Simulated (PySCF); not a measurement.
Gas-phase reaction: Ge2O2 + 6 OH + 2 H ⇌ 2 Ge(OH)4

Computed with PySCF (xtb for GFN2) and rigid-rotor harmonic-oscillator thermochemistry at 1 bar. † marks an energy on the PBE0/def2-TZVP geometry and frequencies; other levels use their own. Open shells (unrestricted): OH (multiplicity 2), H (multiplicity 2); the rest are closed-shell singlets. GFN2 has no spin-polarisation term. Spin-orbit splitting is ignored; it lowers the true energy and changes the entropy of OH. B3LYP is the form with VWN-RPA correlation. Ge: all electrons, no relativistic terms. Ge2O2, Ge(OH)4: computed as isolated molecules; such fragments, hydroxides, amides, oligomers or adducts are transient or little studied in the gas.

PBE0/def2-SVP† gives ΔH°(298 K) = -2337 kJ.

### Question
What do ωB97X-V/def2-TZVP†, GFN2-xTB, B3LYP/def2-TZVP† give?

### Answer
ωB97X-V/def2-TZVP†: -2380 kJ; GFN2-xTB: -2978 kJ; B3LYP/def2-TZVP†: -2260 kJ. For scale, ΔH°(298 K) is -2337 kJ at this level, -2368 kJ at ωB97M-V/def2-TZVP†, and runs from -2978 to -1564 kJ over the 20 levels computed.
